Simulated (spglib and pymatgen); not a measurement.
```cif
data_Cl16Lu4Na4
_chemical_formula_sum 'Na4 Lu4 Cl16'
_space_group_name_H-M_alt 'Pbcn'
_space_group_IT_number 60
_space_group_name_Hall '-P 2n 2ab'
_cell_length_a 6.20405
_cell_length_b 15.77700
_cell_length_c 6.52895
_cell_angle_alpha 90.000
_cell_angle_beta 90.000
_cell_angle_gamma 90.000
loop_
_space_group_symop_operation_xyz
  'x, y, z'
  '-x, -y, -z'
  '-x+1/2, -y+1/2, z+1/2'
  'x+1/2, y+1/2, -z+1/2'
  'x+1/2, -y+1/2, -z'
  '-x+1/2, y+1/2, z'
  '-x, y, -z+1/2'
  'x, -y, z+1/2'
loop_
_atom_site_label
_atom_site_type_symbol
_atom_site_symmetry_multiplicity
_atom_site_Wyckoff_symbol
_atom_site_fract_x
_atom_site_fract_y
_atom_site_fract_z
_atom_site_occupancy
Na1 Na 4 c 0.00000 0.68107 0.25000 1
Lu1 Lu 4 c 0.00000 0.07220 0.75000 1
Cl1 Cl 8 d 0.26182 0.31780 0.09696 1
Cl2 Cl 8 d 0.23212 0.05027 0.07586 1
```

**Question.** Do the factor-group analysis of the Γ-point phonons.

**Answer.** Point group mmm, 24 atoms in the primitive cell, 72 modes. Γ = 8Ag + 10B1g + 8B2g + 10B3g + 8Au + 10B1u + 8B2u + 10B3u. Acoustic: B1u + B2u + B3u. IR active: 9B1u + 7B2u + 9B3u. Raman active: 8Ag + 10B1g + 8B2g + 10B3g. Silent: 8Au. (Labels as in phonopy's character tables, standard setting.)

Structure: Materials Project mp-29001, relaxed with DFT. Analysis: spglib and pymatgen, 0.01 Å.
